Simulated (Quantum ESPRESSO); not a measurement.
Worked example: self-consistent single point of Ga2O3 (C2/m, 10 atoms in the cell) in Quantum ESPRESSO

Method of the run: PBEsol, PseudoDojo standard norm-conserving (PBESOL) pseudopotentials (plane waves; Quantum ESPRESSO 7.5).

Input:

```fortran
&control
   calculation = 'scf',
   prefix = 'run',
   outdir = './tmp/',
   pseudo_dir = './',
   tprnfor = .true.,
   tstress = .true.,
/
&system
   ibrav = 0,
   celldm(1) = 11.955323104,
   nat = 10,
   ntyp = 2,
   ecutwfc = 85,
   occupations = 'smearing',
   smearing = 'gaussian',
   degauss = 0.000734986,
/
&electrons
   conv_thr = 1.0d-10,
   mixing_beta = 0.4,
/
ATOMIC_SPECIES
Ga    69.7230  Ga.upf
O     15.9990  O.upf
CELL_PARAMETERS alat
   0.970560343    -0.240858093     0.000000000
   0.970560343     0.240858093     0.000000000
  -0.218782958     0.000000000     0.893126343
ATOMIC_POSITIONS bohr
Ga    6.124799725    0.000000000    7.317048552
Ga   14.466304305    0.000000000    3.360565457
Ga   20.570460997    0.000000000    2.191153171
Ga    0.020643033    0.000000000    8.486460838
O     9.740986552    0.000000000    7.937097597
O    10.850117478    0.000000000    2.740516411
O    18.040950309    0.000000000    4.663661470
O     2.550153721    0.000000000    6.013952538
O     3.532011233    0.000000000    1.165461569
O    17.059092797    0.000000000    9.512152439
K_POINTS automatic
5 5 3  0 0 0
```

Output, abridged:

```
     Message from routine setup:
     using ibrav=0 with symmetry is DISCOURAGED, use correct ibrav instead
     G-vector sticks info
     --------------------
     sticks:   dense  smooth     PW     G-vecs:    dense   smooth      PW
     Sum        1805    1805    549                75473    75473   12459

     bravais-lattice index     =            0
     lattice parameter (alat)  =      11.9553  a.u.
     unit-cell volume          =     713.5274 (a.u.)^3
     number of atoms/cell      =           10
     number of atomic types    =            2
     number of electrons       =        88.00
     number of Kohn-Sham states=           53
     kinetic-energy cutoff     =      85.0000  Ry
     charge density cutoff     =     340.0000  Ry
     scf convergence threshold =      1.0E-10
     mixing beta               =       0.4000
     number of iterations used =            8  plain     mixing
     Exchange-correlation= PBESOL
                           (   1   4  10   8   0   0   0)

     crystal axes: (cart. coord. in units of alat)
               a(1) = (   0.970560  -0.240858   0.000000 )
               a(2) = (   0.970560   0.240858   0.000000 )
               a(3) = (  -0.218783   0.000000   0.893126 )

     reciprocal axes: (cart. coord. in units 2 pi/alat)
               b(1) = (  0.515166 -2.075911  0.126197 )
               b(2) = (  0.515166  2.075911  0.126197 )
               b(3) = ( -0.000000  0.000000  1.119662 )

     ./Ga.upf
     Pseudo is Norm-conserving + core correction, Zval = 13.0
     Using radial grid of 1902 points,  6 beta functions with:

     ./O.upf
     Pseudo is Norm-conserving + core correction, Zval =  6.0
     Using radial grid of  936 points,  5 beta functions with:

     atomic species   valence    mass     pseudopotential
     Ga               13.00    69.72300     Ga( 1.00)
     O                 6.00    15.99900     O ( 1.00)

      4 Sym. Ops., with inversion, found

   Cartesian axes

     site n.     atom                  positions (alat units)
         1        Ga     tau(   1) = (   0.5123073   0.0000000   0.6120327  )
         2        Ga     tau(   2) = (   1.2100304   0.0000000   0.2810937  )
         3        Ga     tau(   3) = (   1.7206110   0.0000000   0.1832785  )
         4        Ga     tau(   4) = (   0.0017267   0.0000000   0.7098479  )
         5        O      tau(   5) = (   0.8147824   0.0000000   0.6638965  )
         6        O      tau(   6) = (   0.9075554   0.0000000   0.2292298  )
         7        O      tau(   7) = (   1.5090308   0.0000000   0.3900908  )
         8        O      tau(   8) = (   0.2133070   0.0000000   0.5030356  )
         9        O      tau(   9) = (   0.2954342   0.0000000   0.0974847  )
        10        O      tau(  10) = (   1.4269035   0.0000000   0.7956416  )

     number of k points=    24  Gaussian smearing, width (Ry)=  0.0007
                       cart. coord. in units 2pi/alat
        k(    1) = (   0.0000000   0.0000000   0.0000000), wk =   0.0266667
        k(    2) = (   0.0000000   0.0000000   0.3732208), wk =   0.0533333
        k(    3) = (   0.1030333   0.4151822   0.0252393), wk =   0.1066667
   [... 21 lines left out ...]

     Dense  grid:    75473 G-vectors     FFT dimensions: (  72,  72,  72)

     Initial potential from superposition of free atoms

     starting charge      87.9902, renormalised to      88.0000

     Self-consistent Calculation

     iteration #  1     ecut=    85.00 Ry     beta= 0.40
     Davidson diagonalization with overlap
     ethr =  1.00E-02,  avg # of iterations =  3.1

     total energy              =    -808.56733722 Ry
     estimated scf accuracy    <       2.10098868 Ry

     iteration #  2     ecut=    85.00 Ry     beta= 0.40
     Davidson diagonalization with overlap
     ethr =  2.39E-03,  avg # of iterations =  2.0

     total energy              =    -809.06338759 Ry
     estimated scf accuracy    <       0.08430637 Ry

     iteration #  3     ecut=    85.00 Ry     beta= 0.40
     Davidson diagonalization with overlap
     ethr =  9.58E-05,  avg # of iterations =  5.8

     total energy              =    -809.06439922 Ry
     estimated scf accuracy    <       0.02261122 Ry

   [... 8 blocks of this kind left out ...]

     iteration # 12     ecut=    85.00 Ry     beta= 0.40
     Davidson diagonalization with overlap
     ethr =  6.33E-13,  avg # of iterations =  2.2

     total energy              =    -809.06658961 Ry
     estimated scf accuracy    <          1.1E-10 Ry

     iteration # 13     ecut=    85.00 Ry     beta= 0.40
     Davidson diagonalization with overlap
     ethr =  1.25E-13,  avg # of iterations =  2.0

     End of self-consistent calculation

          k = 0.0000 0.0000 0.0000 (  9429 PWs)   bands (ev):

   -10.0403  -8.8619  -8.8475  -8.7506  -8.2665  -8.2590  -4.3186  -4.2735
    -4.2685  -4.2191  -4.1098  -4.0918  -4.0908  -4.0782  -4.0249  -3.9180
    -3.9051  -3.8957  -3.8521  -3.8436  -3.8436  -3.8153  -3.7906  -3.6814
    -3.5131  -3.4711   1.6967   2.7693   3.9454   4.5418   5.2051   6.0711
     6.1620   6.5065   6.7296   6.8359   7.0720   7.1341   7.7643   8.0349
     8.0531   8.2609   8.4553   8.7323  10.9930  14.2812  15.3128  15.3332
    16.3452  17.2979  17.9470  18.0391  19.7902

          k = 0.0000 0.0000 0.3732 (  9460 PWs)   bands (ev):

    -9.8628  -9.1661  -8.8585  -8.6309  -8.3507  -8.2143  -4.2908  -4.2760
    -4.2705  -4.2229  -4.2110  -4.1476  -4.0625  -4.0371  -4.0185  -3.9545
    -3.9438  -3.8979  -3.8830  -3.8405  -3.8405  -3.7882  -3.7874  -3.6629
    -3.6156  -3.2254   2.1715   3.1164   3.5471   4.5318   5.4436   6.1117
     6.1167   6.4853   6.6378   6.7327   6.8164   7.1374   7.3690   7.5860
     8.0768   8.1862   8.1880   8.4668  12.4307  14.2615  15.1331  15.6185
    16.2376  16.7893  18.1404  18.4450  20.3183

   [... 22 blocks of this kind left out ...]

     the Fermi energy is     8.9588 ev

!    total energy              =    -809.06658961 Ry
     estimated scf accuracy    <          8.7E-12 Ry
     smearing contrib. (-TS)   =      -0.00000000 Ry
     internal energy E=F+TS    =    -809.06658961 Ry

     The total energy is F=E-TS. E is the sum of the following terms:
     one-electron contribution =    -259.92613463 Ry
     hartree contribution      =     210.26641118 Ry
     xc contribution           =    -215.96607482 Ry
     ewald contribution        =    -543.44079134 Ry

     convergence has been achieved in  13 iterations

     Forces acting on atoms (cartesian axes, Ry/au):

     atom    1 type  1   force =     0.00080269    0.00000000    0.00189085
     atom    2 type  1   force =    -0.00080269    0.00000000   -0.00189085
     atom    3 type  1   force =     0.00237508    0.00000000   -0.00066849
     atom    4 type  1   force =    -0.00237508    0.00000000    0.00066849
     atom    5 type  2   force =     0.00189990    0.00000000    0.00051664
     atom    6 type  2   force =    -0.00189990    0.00000000   -0.00051664
     atom    7 type  2   force =    -0.00099538    0.00000000    0.00072257
     atom    8 type  2   force =     0.00099538    0.00000000   -0.00072257
     atom    9 type  2   force =     0.00085403    0.00000000    0.00139126
     atom   10 type  2   force =    -0.00085403    0.00000000   -0.00139126

     Total force =     0.006060     Total SCF correction =     0.000003

          total   stress  (Ry/bohr**3)                   (kbar)     P=       -3.89
  -0.00001974   0.00000000  -0.00000032           -2.90        0.00       -0.05
   0.00000000  -0.00002581   0.00000000            0.00       -3.80        0.00
  -0.00000032   0.00000000  -0.00003369           -0.05        0.00       -4.96

   JOB DONE.
```

The run converged in 13 iterations.

The starting cell comes from a database of computed structures (which also holds hypothetical and non-ambient phases and stackings), without a prior relaxation at this level.

Cost on one core of a shared machine: roughly 5 min.
